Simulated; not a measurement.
# S on Ir(111): change of the work function, part 3 of 4

Wanted: Δφ(θ) for S/Ir(111), starting from the fcc site.

Plane-wave DFT, PBE, built-in PAW.

So far, work function, upper face (eV): step 2 (the clean slab) 5.49; step 3 (37 atoms, coverage 0.111 ML, cell 3x3) 5.26.

### 4. The covered slab, k-mesh 6×6×1, coverage 0.25 ML

System of this step: Ir16S (S/Ir(111)). The cell holds 17 atoms: 16 Ir and 1 S. Its edges and angles: a = 5.431 Å, b = 5.431 Å, c = 26.626 Å, α = 90.0°, β = 90.0°, γ = 60.0°. Vacuum lies along c.

Another coverage, to see how the dipoles act on each other as their distance changes.

The input, input.yaml:

```yaml
crystal:
  lattice:
    - [5.4305800796, 0.0, 0.0]
    - [2.7152900398, 4.7030203062, 0.0]
    - [0.0, 0.0, 26.6258964642]
  atoms:
    - { symbol: Ir, position: [0.0, 0.0, 0.338016788] }
    - { symbol: Ir, position: [0.1666666667, 0.1666666667, 0.4212825303] }
    - { symbol: Ir, position: [0.3333333333, 0.3333333333, 0.5044513407] }
    - { symbol: Ir, position: [0.0, 0.0, 0.5872208998] }
    - { symbol: Ir, position: [0.0, 0.5, 0.338016788] }
    - { symbol: Ir, position: [0.1666666667, 0.6666666667, 0.4212825303] }
    - { symbol: Ir, position: [0.3333333333, 0.8333333333, 0.5044513407] }
    - { symbol: Ir, position: [0.0, 0.5, 0.5872208998] }
    - { symbol: Ir, position: [0.5, 0.0, 0.338016788] }
    - { symbol: Ir, position: [0.6666666667, 0.1666666667, 0.4212825303] }
    - { symbol: Ir, position: [0.8333333333, 0.3333333333, 0.5044513407] }
    - { symbol: Ir, position: [0.5, 0.0, 0.5872208998] }
    - { symbol: Ir, position: [0.5, 0.5, 0.338016788] }
    - { symbol: Ir, position: [0.6666666667, 0.6666666667, 0.4212825303] }
    - { symbol: Ir, position: [0.8333333333, 0.8333333333, 0.5044513407] }
    - { symbol: Ir, position: [0.5, 0.5, 0.5872208998] }
    - { symbol: S, position: [0.1666666667, 0.1666666667, 0.661983212] }
kpoints:
  mp_grid: { grid: [6, 6, 1] }
hamiltonian:
  xc: pbe
scf:
  occupations: { method: fermi_dirac, width: 0.1 }
  convergence: { dr2_threshold: 1.0e-08 }
efield:
  axis: 3
  dipole_correction: true
  ramp_position: 0.97
  ramp_width: 0.06
relax:
  f_tol: 0.02
  max_steps: 60
  constraints: [{ sites: [0, 1, 4, 5, 8, 9, 12, 13] }]
output:
  dos: { projected: true, e_range: [-8, 4] }
  write_potential: true
  write_density: true
  volumetric_format: npy
  elf: true
```

On the command line:

```bash
> dft run input.yaml --threads 4 --pin off --max-ram 16384MiB --backend cpu --events-out ev --progress --plain --runs-dir out
```

Numbers of over 12 decimals in the logs are rounded to 6 here.

Log:

```text
[...]
Crystal: 17 atoms, lattice volume = 680.029 Å³
Basis set: ecut = 420 eV, 13271 PW (Γ), exchange–correlation on 80×80×360 points (8 copies of the dense FFT grid, shifted against one another)
Bands: 167, of which v1, the nominal top of the filled ones, is band 139 counted from 1 (138 counted from 0)
Symmetry: 6 space group operations
[...]
k-points: 7 of 36 (time reversal used)
[...]
SCF iter   1: F=—  HF=-191861.816110 eV  |F-HF|=—  |Δ(HF+E_count)|=         —  Δρ=8.14e-3  dr2=4.42e0  ethr=1.77e-3  p=0.074 e·Å  D=1.97e-2 V/Å  ΔV_dip=-0.53 eV  dr2_dipole=1.00e0  V_vac-E_F(+/−)=4.73/5.26 eV  ⟨swp⟩=7.9  Hψ=5032  notcnv=0  defer=22
[...]
SCF iter  10: F=-191861.718250 eV  HF=-191861.718250 eV  |F-HF|=2.86e-8  |Δ(HF+E_count)|=   1.10e-7  Δρ=6.19e-7  dr2=3.54e-9  ethr=3.60e-12  p=0.034 e·Å  D=9.13e-3 V/Å  ΔV_dip=-0.24 eV  dr2_dipole=1.11e-11  V_vac-E_F(+/−)=5.27/5.51 eV  ⟨swp⟩=17.0  Hψ=9256  notcnv=0
SCF 1 converged in 10 iterations: F = -191861.718250 eV  dr2 = 3.54e-9
[...]
relax step   1: F+E_penalty+E_count = -191861.71825040 eV  Δ(F+E_penalty+E_count) = +0.000e0 eV  max|allowed force component| = 2.888e0 eV/Å  Δτ_max = 0.0000 Å  (10 SCF iters, accepted)
[...]
SCF iter  10: F=-191862.194216 eV  HF=-191862.194216 eV  |F-HF|=1.39e-8  |Δ(HF+E_count)|=   5.21e-8  Δρ=4.42e-7  dr2=2.63e-9  ethr=3.60e-12  p=0.058 e·Å  D=1.54e-2 V/Å  ΔV_dip=-0.41 eV  dr2_dipole=1.72e-12  V_vac-E_F(+/−)=5.10/5.51 eV  ⟨swp⟩=15.9  Hψ=8738  notcnv=0
SCF 2 converged in 10 iterations: F = -191862.194216 eV  dr2 = 2.63e-9
[...]
relax step   2: F+E_penalty+E_count = -191862.19421586 eV  Δ(F+E_penalty+E_count) = -4.760e-1 eV  max|allowed force component| = 6.993e-1 eV/Å  Δτ_max = 0.1949 Å  (10 SCF iters, accepted)
SCF iter   1: F=—  HF=-191862.244548 eV  |F-HF|=—  |Δ(HF+E_count)|=         —  Δρ=2.30e-3  dr2=4.07e-2  ethr=2.56e-4  p=0.058 e·Å  D=1.54e-2 V/Å  ΔV_dip=-0.41 eV  dr2_dipole=2.74e-4  V_vac-E_F(+/−)=5.11/5.52 eV  ⟨swp⟩=3.7  Hψ=2365  notcnv=0  defer=32
[...]
SCF iter   9: F=-191862.236650 eV  HF=-191862.236650 eV  |F-HF|=1.14e-8  |Δ(HF+E_count)|=   6.67e-8  Δρ=4.13e-7  dr2=3.17e-9  ethr=3.60e-12  p=0.065 e·Å  D=1.73e-2 V/Å  ΔV_dip=-0.46 eV  dr2_dipole=3.59e-10  V_vac-E_F(+/−)=5.04/5.50 eV  ⟨swp⟩=16.1  Hψ=8861  notcnv=0
SCF 3 converged in 9 iterations: F = -191862.236650 eV  dr2 = 3.17e-9
relax step   3: F+E_penalty+E_count = -191862.23664962 eV  Δ(F+E_penalty+E_count) = -4.243e-2 eV  max|allowed force component| = 1.400e-1 eV/Å  Δτ_max = 0.0775 Å  (9 SCF iters, accepted)
[...]
relax step   4: F+E_penalty+E_count = -191862.23866789 eV  Δ(F+E_penalty+E_count) = -2.018e-3 eV  max|allowed force component| = 2.367e-2 eV/Å  Δτ_max = 0.0154 Å  (8 SCF iters, accepted)
SCF iter   1: F=—  HF=-191862.238276 eV  |F-HF|=—  |Δ(HF+E_count)|=         —  Δρ=2.75e-4  dr2=9.12e-4  ethr=1.31e-6  p=0.065 e·Å  D=1.73e-2 V/Å  ΔV_dip=-0.46 eV  dr2_dipole=2.72e-4  V_vac-E_F(+/−)=5.04/5.50 eV  ⟨swp⟩=3.0  Hψ=2446  notcnv=0  defer=12
[...]
SCF iter   7: F=-191862.238839 eV  HF=-191862.238839 eV  |F-HF|=1.33e-8  |Δ(HF+E_count)|=   6.21e-8  Δρ=3.12e-7  dr2=1.02e-9  ethr=3.60e-12  p=0.065 e·Å  D=1.72e-2 V/Å  ΔV_dip=-0.46 eV  dr2_dipole=1.04e-11  V_vac-E_F(+/−)=5.04/5.50 eV  ⟨swp⟩=13.9  Hψ=8947  notcnv=0
SCF 5 converged in 7 iterations: F = -191862.238839 eV  dr2 = 1.02e-9
relax step   5: F+E_penalty+E_count = -191862.23883885 eV  Δ(F+E_penalty+E_count) = -1.710e-4 eV  max|allowed force component| = 1.629e-2 eV/Å  Δτ_max = 0.0060 Å  (7 SCF iters, accepted)
[...]
SCF converged after 7 iterations
Free energy (F): -191862.238839 eV
[...]
Internal energy: -191861.651381 eV  (E = F + TS)
E sigma→0 (E₀):  -191861.945110 eV
Entropy (-TS):   -0.587458 eV (-34.556 meV/atom)
Fermi energy:    5.381871 eV
Dipole field:    D = 0.017218 V/Å  (p = 0.064707 e·Å, saw-weighted, corrected)
Work function:   Φ+ = 5.0433 eV   Φ− = 5.5017 eV
[...]
--- Forces (eV/Å), atoms counted from 1 ---
  atom   1  Ir    -0.02221006    -0.01282298     0.11405717
  atom   2  Ir     0.00000000    -0.00000000     0.05116605
  atom   3  Ir     0.00230003     0.00132792    -0.00806099
  atom   4  Ir     0.01309585     0.00756089     0.00684029
  atom   5  Ir     0.00000000     0.02564597     0.11405717
  atom   6  Ir     0.05576509    -0.03219599    -0.21967337
  atom   7  Ir     0.00000000    -0.00265584    -0.00806099
  atom   8  Ir    -0.00000000    -0.01512178     0.00684029
  atom   9  Ir     0.02221006    -0.01282298     0.11405717
  atom  10  Ir    -0.00000000     0.06439198    -0.21967337
  atom  11  Ir    -0.00230003     0.00132792    -0.00806099
  atom  12  Ir    -0.01309585     0.00756089     0.00684029
  atom  13  Ir     0.00000000    -0.00000000     0.27016426
  atom  14  Ir    -0.05576509    -0.03219599    -0.21967337
  atom  15  Ir    -0.00000000    -0.00000000    -0.01629265
  atom  16  Ir    -0.00000000     0.00000000     0.00562399
  atom  17  S      0.00000000     0.00000000     0.00985038
  max |Σ_I F_I| component: 1.32e-6 eV/Å
--- Band table (eV; the first three rows and the last of 7) ---
  k-point 0: bands = [... 135 lower, 5.9316, 6.0317, 6.0317, 6.1009, 6.1009, 6.3665, 6.3959, 6.3959, ... 24 higher]
  k-point 1: bands = [... 135 lower, 5.6525, 5.7289, 5.8163, 5.8774, 5.9033, 5.9801, 6.0106, 6.0882, ... 24 higher]
  k-point 2: bands = [... 135 lower, 4.8496, 4.9635, 5.0880, 5.1358, 5.3219, 5.4002, 5.4822, 5.5306, ... 24 higher]
  k-point 6: bands = [... 135 lower, 4.8982, 5.0538, 5.0880, 5.1038, 5.2326, 5.3936, 5.4224, 5.5225, ... 24 higher]
--- Relaxed structure (5 steps of the walk, 5 accepted, 0 SCFs on fresh bases) ---
  F+E_penalty+E_count = -191862.23883885 eV   max|allowed force component| = 1.629e-2 eV/Å
  atoms:
    - { symbol: Ir, position: [-1.795949010449182e-17, -1.7959490104491818e-17, 0.338016788] }
    - { symbol: Ir, position: [0.166667, 0.166667, 0.4212825303] }
    - { symbol: Ir, position: [0.333247, 0.333247, 0.504740] }
    - { symbol: Ir, position: [-0.00346122, -0.00346122, 0.589351] }
    - { symbol: Ir, position: [2.7755575615628914e-17, 0.500000, 0.338016788] }
    - { symbol: Ir, position: [0.166667, 0.666667, 0.4212825303] }
    - { symbol: Ir, position: [0.333247, 0.833506, 0.504740] }
    - { symbol: Ir, position: [-0.00346122, 0.506922, 0.589351] }
    - { symbol: Ir, position: [0.500000, -1.7959490104491818e-17, 0.338016788] }
    - { symbol: Ir, position: [0.666667, 0.166667, 0.4212825303] }
    - { symbol: Ir, position: [0.833506, 0.333247, 0.504740] }
    - { symbol: Ir, position: [0.506922, -0.00346122, 0.589351] }
    - { symbol: Ir, position: [0.5, 0.500000, 0.338016788] }
    - { symbol: Ir, position: [0.666667, 0.666667, 0.4212825303] }
    - { symbol: Ir, position: [0.833333, 0.833333, 0.504501] }
    - { symbol: Ir, position: [0.5, 0.500000, 0.587029] }
    - { symbol: S, position: [0.166667, 0.166667, 0.652105] }
```

Run time: 2.3 min. Hardware: 4 threads of Arm Neoverse V1, shared host; peak memory 2.7 GiB; 8.9 min of CPU time.

The steps of the relaxation:

```tsv
step	energy less that of the first step (eV)	largest force component (eV/Å)
1	0.0000	2.8877
2	-0.4760	0.6993
3	-0.5184	0.1400
4	-0.5204	0.0237
5	-0.5206	0.0163
```

Forces are held to the 6 operations that the run works with; a distortion that breaks them can't arise in this run.

The atoms that moved most (Å):

```tsv
atom	dx	dy	dz	length
S17	0.000	0.000	-0.263	0.263
Ir4	-0.028	-0.016	0.057	0.065
Ir8	0.000	0.033	0.057	0.065
Ir12	0.028	-0.016	0.057	0.065
Ir11	0.001	0.000	0.008	0.008
Ir7	0.000	0.001	0.008	0.008
Ir3	-0.001	0.000	0.008	0.008
Ir16	0.000	0.000	-0.005	0.005
```

The relaxed structure:

```cif
data_structure
_symmetry_space_group_name_H-M 'P 1'
_symmetry_Int_Tables_number 1
_cell_length_a 5.4306
_cell_length_b 5.4306
_cell_length_c 26.6259
_cell_angle_alpha 90.000
_cell_angle_beta 90.000
_cell_angle_gamma 60.000
_cell_volume 680.03
loop_
_atom_site_label
_atom_site_type_symbol
_atom_site_fract_x
_atom_site_fract_y
_atom_site_fract_z
_atom_site_occupancy
Ir1 Ir 0.00000 0.00000 0.33802 1
Ir2 Ir 0.16667 0.16667 0.42128 1
Ir3 Ir 0.33325 0.33325 0.50474 1
Ir4 Ir 0.99654 0.99654 0.58935 1
Ir5 Ir 0.00000 0.50000 0.33802 1
Ir6 Ir 0.16667 0.66667 0.42128 1
Ir7 Ir 0.33325 0.83351 0.50474 1
Ir8 Ir 0.99654 0.50692 0.58935 1
Ir9 Ir 0.50000 0.00000 0.33802 1
Ir10 Ir 0.66667 0.16667 0.42128 1
Ir11 Ir 0.83351 0.33325 0.50474 1
Ir12 Ir 0.50692 0.99654 0.58935 1
Ir13 Ir 0.50000 0.50000 0.33802 1
Ir14 Ir 0.66667 0.66667 0.42128 1
Ir15 Ir 0.83333 0.83333 0.50450 1
Ir16 Ir 0.50000 0.50000 0.58703 1
S17 S 0.16667 0.16667 0.65211 1
```

Numbers from this step:

```
energy at zero smearing        : -191861.9451 eV
work function, upper face      : 5.043 eV
work function, lower face      : 5.502 eV
dipole along the normal        : 0.06471 e·Å
step between the vacuum levels : -0.4584 eV
```

The density of states has structure finer than the step of the table below, so its rows give means over 0.25 eV, whole bins alone (the curve runs from -8 to 1.98 eV). Peaks (eV: height): -3.910: 38.5, -3.430: 42.2, -3.040: 38.2, -2.950: 46.5, -2.110: 49.8, -1.980: 43.2, -1.230: 51.1.

Density of states against energy, zero at the Fermi level; means over each step:

```tsv
energy (eV)	density of states (states/eV a cell)
-7.75	3.28
-7.50	10.4
-7.25	12.0
-7.00	13.4
-6.75	17.9
-6.50	18.6
-6.25	21.1
-6.00	15.0
-5.75	14.1
-5.50	17.6
-5.25	15.8
-5.00	19.1
-4.75	18.2
-4.50	17.1
-4.25	17.8
-4.00	22.7
-3.75	21.3
-3.50	29.5
-3.25	27.4
-3.00	31.1
-2.75	16.5
-2.50	14.9
-2.25	17.2
-2.00	25.0
-1.75	18.4
-1.50	15.2
-1.25	22.5
-1.00	19.3
-0.75	20.6
-0.50	19.9
-0.25	15.4
0.00	18.5
0.25	18.3
0.50	22.7
0.75	21.1
1.00	20.2
1.25	12.8
1.50	11.8
1.75	5.36
```

Projected DOS per atom over height of the atomic layer and energy from the Fermi level. Layers: Ir4 Ir4 Ir4 Ir4 S from below.

Ten even steps from '0' (0.16 states/eV) to '9' (2.23 states/eV), each cell a mean:
```
10000
22342
46541
55530
53340
54350
63350
53450
64451
53351
73341
96671
66661
35552
34533
34445
33344
34422
36532
15531
03310
01100
```
Columns: height of the atomic layer (Å) from 9 to 17.4 (not evenly spaced); rows upwards: energy from the Fermi level (eV) from -7.96 to 1.95.

ELF in the ca plane at fractional y = 0.167, with atoms of Ir and S within 0.2 Å of it. It is the smooth field of the valence electrons, not physical close to the nuclei.

Ten even steps from '0' (0.00) to '9' (0.93), each cell a mean:
```
34432223333234432333433466654200000000000000
34432223333334433334443222211000000000000000
33323335543333332223333210000000000000000000
33333366663333322223333210000000000000000000
33333365464233321123333210000000000000000000
33333357663333322223333210000000000000000000
33333334433333332233333211000000000000000000
34432223333234433334443233221000000000000000
34432223333234432333433467764210000000000000
33323335543333332222224788987420000000000000
33333366663333322122236745998631000000000000
33333365564233321122236502999731000000000000
33333357663333322222236756998631000000000000
33333334433323332223334788987420000000000000
```
Columns run along c (16.0 Å, from fractional 0.32 to 0.92 of the cell), rows up along a (5.4 Å). Atoms in or near the plane, at fractional coordinates: Ir at (0.42, 0.17), Ir at (0.42, 0.67), S at (0.65, 0.17).

Electrostatic potential energy in the ca plane at fractional y = 0.167, with atoms of Ir and S within 0.2 Å of it. With pseudopotentials it is smooth inside the atoms' cores, unlike the true potential.

Ten even steps from '0' (-43 eV) to '9' (11 eV), each cell a mean:
```
63358888888863357874357899999999999999999999
63368887788863357874358999999999999999999999
86678852247886678887678999999999999999999999
98888610005888889998889999999999999999999999
99998500004898899999999999999999999999999999
88888610015888889998889999999999999999999999
76678863358876678886578999999999999999999999
63358888888863357874357999999999999999999999
63368887788863357874357888999999999999999999
86678852247886678987677645799999999999999999
98888610005888889998887212389999999999999999
99998500004898899999886233279999999999999999
88888610015888889998887312489999999999999999
76678863358876678886677756799999999999999999
```
Columns run along c (16.0 Å, from fractional 0.32 to 0.92 of the cell; values clipped at the 3rd and 97th percentile), rows up along a (5.4 Å). Atoms in or near the plane, at fractional coordinates: Ir at (0.42, 0.17), Ir at (0.42, 0.67), S at (0.65, 0.17).

Valence density in the ca plane at fractional y = 0.167, with atoms of Ir and S within 0.2 Å of it. It is the smooth field of the valence electrons, not physical close to the nuclei.

Values in e/Å³, 8 rows by 16 columns, each cell a mean:
```
1.5 0.7 0.4 0.4 0.9 1.4 0.6 1.5 0.4 0.1 0.0 0.0 0.0 0.0 0.0 0.0
0.7 0.5 2.1 1.8 0.5 0.7 0.4 0.7 0.2 0.0 0.0 0.0 0.0 0.0 0.0 0.0
0.3 0.4 5.6 4.9 0.4 0.3 0.2 0.3 0.1 0.0 0.0 0.0 0.0 0.0 0.0 0.0
0.7 0.5 2.4 2.1 0.5 0.6 0.4 0.7 0.2 0.0 0.0 0.0 0.0 0.0 0.0 0.0
1.5 0.7 0.4 0.4 0.9 1.4 0.6 1.5 0.4 0.1 0.0 0.0 0.0 0.0 0.0 0.0
0.7 0.5 2.1 1.8 0.5 0.7 0.3 0.7 0.8 0.7 0.1 0.0 0.0 0.0 0.0 0.0
0.3 0.4 5.6 4.9 0.4 0.3 0.2 0.4 0.8 0.8 0.2 0.0 0.0 0.0 0.0 0.0
0.7 0.5 2.4 2.1 0.5 0.6 0.3 0.7 0.8 0.7 0.1 0.0 0.0 0.0 0.0 0.0
```
Columns run along c (16.0 Å, from fractional 0.32 to 0.92 of the cell), rows up along a (5.4 Å). Atoms in or near the plane, at fractional coordinates: Ir at (0.42, 0.17), Ir at (0.42, 0.67), S at (0.65, 0.17).

The relaxation took 5 steps and lowered the energy by 0.52 eV; the largest force on the free atoms ends at 0.016 eV/Å.

By hand: a sheet of dipoles makes a step −p/(ε₀A) in the electron's potential. With e/ε₀ = 180.95 V·Å, p = 0.06471 e·Å and A = 25.54 Å², that is −180.95 × (0.06471) / 25.54 = -0.458 eV, and the two vacuum levels of the run differ by -0.458 eV.

The covered face has 5.04 eV, -0.44 eV against the clean one; the bare back face has moved by +0.01 eV, a measure of how thin the slab is.

### 5. Adsorbate added, k-mesh 6×6×1, coverage 0.5 ML

System of this step: Ir8S (S/Ir(111)). The cell holds 18 atoms: 16 Ir and 2 S. Cell: a = 5.431 Å, b = 5.431 Å, c = 26.626 Å, α = 90.0°, β = 90.0°, γ = 60.0°. Vacuum lies along c.

Another coverage, to see how the dipoles act on each other as their distance changes.

input.yaml: that of step 4 with these lines changed.

```diff
@@ -23,2 +23,3 @@
     - { symbol: S, position: [0.1666666667, 0.1666666667, 0.661983212] }
+    - { symbol: S, position: [0.6666666667, 0.1666666667, 0.661983212] }
 kpoints:
```

Log:

```text
[...]
Crystal: 18 atoms, lattice volume = 680.029 Å³
Basis set: ecut = 420 eV, 13271 PW (Γ), exchange–correlation on 80×80×360 points (8 copies of the dense FFT grid, shifted against one another)
Bands: 171, of which v1, the nominal top of the filled ones, is band 142 counted from 1 (141 counted from 0)
Symmetry: 4 space group operations
[...]
- { symbol: Ir, position: [0.00115132, 0.497697, 0.588490] }
[...]
- { symbol: Ir, position: [0.5, 0.500000, 0.338017] }
    - { symbol: Ir, position: [0.666667, 0.6666666667, 0.421283] }
    - { symbol: Ir, position: [0.833438, 0.833125, 0.505003] }
    - { symbol: Ir, position: [0.501151, 0.497697, 0.588490] }
    - { symbol: S, position: [0.157804, 0.184393, 0.654236] }
    - { symbol: S, position: [0.657804, 0.184393, 0.654236] }
[key lines of the parts left out:]
SCF converged after 8 iterations
Free energy (F): -192764.922958 eV
Fermi energy:    5.879364 eV
Dipole field:    D = 0.032606 V/Å  (p = 0.122535 e·Å, saw-weighted, corrected)
Work function:   Φ+ = 4.6185 eV   Φ− = 5.4867 eV
```

Run time: 4.7 min. Hardware: 4 threads; peak memory 3.2 GiB; 18 min of CPU time.

The steps of the relaxation:

```tsv
step	energy less that of the first step (eV)	largest force component (eV/Å)
1	0.0000	1.9501
2	-0.6857	0.7280
3	-0.7726	0.3663
4	-0.7770	0.1843
5	-0.7936	0.0181
```

Forces are held to the 4 operations that the run works with; a distortion that breaks them can't arise in this run.

The atoms that moved most (Å):

```tsv
atom	dx	dy	dz	length
S18	0.000	0.083	-0.206	0.222
S17	0.000	0.083	-0.206	0.222
Ir12	0.000	-0.089	0.120	0.150
Ir4	0.000	-0.089	0.120	0.150
Ir16	0.000	-0.011	0.034	0.035
Ir8	0.000	-0.011	0.034	0.035
Ir7	0.000	-0.001	0.015	0.015
Ir15	0.000	-0.001	0.015	0.015
```

The relaxed structure:

```xyz
18
Lattice="5.4306 0.0000 0.0000 2.7153 4.7030 0.0000 0.0000 0.0000 26.6259" Properties=species:S:1:pos:R:3
Ir    0.0000    0.0000    9.0000
Ir    1.3576    0.7838   11.2170
Ir    2.7153    1.5682   13.4249
Ir    0.0000   -0.0889   15.7558
Ir    1.3576    2.3515    9.0000
Ir    2.7153    3.1353   11.2170
Ir    4.0729    3.9182   13.4461
Ir    1.3576    2.3407   15.6691
Ir    2.7153    0.0000    9.0000
Ir    4.0729    0.7838   11.2170
Ir    5.4306    1.5682   13.4249
Ir    2.7153   -0.0889   15.7558
Ir    4.0729    2.3515    9.0000
Ir    5.4306    3.1353   11.2170
Ir    6.7882    3.9182   13.4461
Ir    4.0729    2.3407   15.6691
S     1.3576    0.8672   17.4196
S     4.0729    0.8672   17.4196
```

The density of states has structure finer than the step of the table below, so its rows give means over 0.5 eV, whole bins alone (the curve runs from -8 to 1.98 eV). Peaks (eV: height): -5.20: 30.1, -3.94: 39.1, -3.58: 34.5, -3.40: 37.6, -3.31: 36.0, -2.98: 37.3, -1.74: 31.7.

The density of states by energy, zero at the Fermi level; means over each step:

```tsv
energy (eV)	density of states (states/eV a cell)
-7.5	10.2
-7.0	15.4
-6.5	18.9
-6.0	19.3
-5.5	13.2
-5.0	20.0
-4.5	20.9
-4.0	21.8
-3.5	26.9
-3.0	23.7
-2.5	17.2
-2.0	19.2
-1.5	20.3
-1.0	18.6
-0.5	18.0
0.0	17.2
0.5	21.7
1.0	18.8
1.5	10.6
```

The relaxation took 5 steps and lowered the energy by 0.79 eV; the largest force on the free atoms ends at 0.018 eV/Å.

The covered face has 4.62 eV, -0.87 eV against the clean one; the bare back face has moved by -0.01 eV, a measure of how thin the slab is.

(Continued in part 4 of 4.)

[Logs are printed without paths, hosts, clocks, repeated set-up lines and the standing remarks that a program may print on its own settings, such as how far it seeks lower states.]

[Hosts, paths, dates, database ids (printed as entryN), source tags and the programs' standing remarks are cut or masked in the printed files.]

[Maps of the electrostatic potential energy from the program leave out the sawtooth potential of an applied field or a dipole correction, so their vacuum need not be flat; planar profiles and work functions include it.]

[The density of states shown here was stored with 400 of the rows of the run's finer table, so its peaks can read low, often by over a quarter, or be missed, and its means over a window can be off by a tenth or more.]
